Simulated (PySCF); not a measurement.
Gas-phase reaction: 4 Sn(OH)2 → 3 SnO2 + SnH4 + 2 H2O

Method: PySCF energies (xtb for GFN2) plus ideal-gas RRHO corrections (1 bar). † marks an energy on the PBE0/def2-TZVP geometry and frequencies; other levels use their own. CCSD(T) freezes the core. All species are closed-shell singlets. Sn: scalar-relativistic def2 core potential, no spin-orbit coupling. Sn(OH)2, SnO2: computed as isolated molecules; such fragments, hydroxides, amides, oligomers or adducts are transient or little studied in the gas. CCSD(T) isn't extrapolated to the basis-set limit; its ΔH°(298 K) is 1305.1 kJ in def2-SVP and 1271.5 kJ in def2-TZVPP. The harmonic model lacks anharmonicity and excited electronic states, which grow with temperature; levels with a mode under 35 cm⁻¹ are left out. Internal rotation in Sn(OH)2 is treated as a harmonic vibration of one conformer, which makes the entropy rough. Warning, large T1 diagnostic: SnO2 (CCSD(T)/def2-TZVPP†).

| level | ΔE electronic, kJ | ΔH°(298 K), kJ | ΔS°(298 K), J/K | ΔG°(1600 K), kJ |
|---|---|---|---|---|
| BLYP/def2-TZVP† | 1254 | 1213 | 194 | 931 |
| CCSD(T)/def2-TZVPP† | 1313 | 1271 | 194 | 989 |
| GFN2-xTB | 1459 | 1428 | 179 | 1183 |
| PBE/def2-SVP | 1323 | 1282 | 199 | 990 |
| PBE/def2-TZVP† | 1253 | 1212 | 194 | 930 |
| PBE0/def2-QZVP† | 1391 | 1350 | 194 | 1068 |
| PBE0/def2-TZVP | 1378 | 1337 | 194 | 1055 |
| LDA/def2-TZVP† | 1350 | 1309 | 194 | 1027 |
| ωB97X-V/def2-TZVP† | 1407 | 1366 | 194 | 1084 |
ΔH° is lowest at PBE/def2-TZVP† and highest at GFN2-xTB. No reference value is set beside these.
